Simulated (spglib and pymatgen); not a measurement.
**PrVO₄ in I4₁/amd**

Space group I4₁/amd, origin choice 1 (No. 141); a = 7.4092 Å, b = 7.4092 Å, c = 6.4861 Å, α = 90.00°, β = 90.00°, γ = 90.00°

```
atom  site  symmetry       x       y       z
----  ----  --------  ------  ------  ------
Pr      4a      -4m2  0.0000  0.0000  0.0000
V       4b      -4m2  0.0000  0.0000  0.5000
O      16h       .m.  0.3210  0.0000  0.0814
```

Question: List all atoms of the conventional cell.

Answer: 24 atoms, in fractional coordinates:

```csv
atom,x,y,z
Pr,0.0000,0.0000,0.0000
Pr,0.0000,0.5000,0.2500
Pr,0.5000,0.0000,0.7500
Pr,0.5000,0.5000,0.5000
V,0.0000,0.0000,0.5000
V,0.0000,0.5000,0.7500
V,0.5000,0.0000,0.2500
V,0.5000,0.5000,0.0000
O,0.0000,0.1790,0.3314
O,0.0000,0.3210,0.9186
O,0.0000,0.6790,0.9186
O,0.0000,0.8210,0.3314
O,0.1790,0.0000,0.6686
O,0.1790,0.5000,0.5814
O,0.3210,0.0000,0.0814
O,0.3210,0.5000,0.1686
O,0.5000,0.1790,0.4186
O,0.5000,0.3210,0.8314
O,0.5000,0.6790,0.8314
O,0.5000,0.8210,0.4186
O,0.6790,0.0000,0.0814
O,0.6790,0.5000,0.1686
O,0.8210,0.0000,0.6686
O,0.8210,0.5000,0.5814
```

The structure is the DFT-relaxed one (GGA, GGA+U or r2SCAN) of Materials Project entry mp-19169. (spglib and pymatgen; tolerance 0.01 Å.)
